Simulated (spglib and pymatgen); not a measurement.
**In₆Te₁₀Pb structure problem**

```cif
data_In24Pb4Te40
_chemical_formula_sum 'In24 Te40 Pb4'
_space_group_name_H-M_alt 'C2'
_space_group_IT_number 5
_space_group_name_Hall 'C 2y'
_cell_length_a 15.59876
_cell_length_b 15.30096
_cell_length_c 10.82129
_cell_angle_alpha 90.000
_cell_angle_beta 90.252
_cell_angle_gamma 90.000
loop_
_atom_site_label
_atom_site_type_symbol
_atom_site_symmetry_multiplicity
_atom_site_Wyckoff_symbol
_atom_site_fract_x
_atom_site_fract_y
_atom_site_fract_z
_atom_site_occupancy
In1 In 4 c 0.04040 0.78410 0.33180 1
In2 In 4 c 0.24580 0.41560 0.74520 1
In3 In 4 c 0.04400 0.29990 0.82770 1
In4 In 4 c 0.36100 0.48450 0.42430 1
In5 In 4 c 0.22010 0.64970 0.15930 1
In6 In 4 c 0.20970 0.36670 0.12160 1
Te1 Te 2 a 0.00000 0.17110 0.00000 1
Te2 Te 4 c 0.08820 0.91270 0.16200 1
Te3 Te 4 c 0.33270 0.50170 0.16470 1
Te4 Te 4 c 0.27630 0.04720 0.43220 1
Te5 Te 4 c 0.06040 0.61430 0.25440 1
Te6 Te 4 c 0.09970 0.33260 0.32220 1
Te7 Te 2 b 0.50000 0.58970 0.50000 1
Te8 Te 4 c 0.29250 0.20560 0.08910 1
Te9 Te 4 c 0.37150 0.30130 0.43230 1
Te10 Te 4 c 0.18040 0.25040 0.66870 1
Te11 Te 4 c 0.38110 0.95350 0.07070 1
Pb1 Pb 4 c 0.13420 0.13010 0.24990 1
```

Task: List the strongest reflections for Mo Kα radiation (λ = 0.71073 Å).

Result: Simulated powder pattern, Mo Kα, λ = 0.71073 Å (kinematic, ideal powder, no thermal factors, no anomalous dispersion; the 30 strongest lines at most, above 1 %, up to 2θ = 45°):

```
2θ (°)  I/Imax (%)             hkl
------  ----------  --------------
3.73            43           (110)
5.22            21           (200)
5.31            41           (111)
7.53            27           (002)
8.37            20           (221)
11.10           22        (-4 0 1)
11.18           88        (-3 1 2)
11.22           78           (312)
11.31          100     (041)+(132)
11.81           23        (-3 3 1)
11.90           21        (-1 1 3)
12.46           40        (-2 4 1)
12.47           85           (241)
12.48           46           (203)
13.86           26        (-5 1 1)
13.94           36        (-4 2 2)
13.99           20           (422)
14.00           28        (-3 1 3)
14.11           25     (133)+(151)
15.79           21        (-5 3 1)
15.97           19  (333)+(-2 0 4)
16.02           26     (024)+(060)
18.55           25           (710)
18.81           20        (-3 3 4)
19.14           22           (533)
19.20           31           (424)
19.24           38  (353)+(-2 4 4)
19.27           45     (171)+(244)
20.37           76     (263)+(225)
20.63           19  (-3 1 5)+(462)
```

Structure: Materials Project mp-1224649, relaxed with DFT. By spglib and pymatgen, symprec 0.01 Å.
